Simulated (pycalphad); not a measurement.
Computed with pycalphad from the COST 507 light-alloy database (1999), at 1 atm. These are 1990s assessments: newer ones move some temperatures and phases. Amounts are mole fractions of atoms.

### Question
Give the equilibrium state of Zn-8.63Sn (at.%) at 350 K.

### Answer
HCP_ZN, fraction 0.914, with <0.01 Sn at.%; BCT_A5, fraction 0.086, with 99.75 Sn at.%.

### Question
Give the equilibrium state of Zn-8.63Sn (at.%) at 490 K.

### Answer
```
T = 490.00 K, P = 101325 Pa, N = 1 mol of atoms
G = -22186 J/mol, H = 5992 J/mol, S = 57.51 J/(mol K)  (SER reference)
chemical potentials (J/mol): Zn -21737, Sn -26937
phase             fraction      x(Zn)      x(Sn)
HCP_ZN              0.8971     0.9994   0.000618
LIQUID              0.1029     0.1664     0.8336
```

HCP_ZN is hcp (Zn); BCT_A5 is bct (Sn).
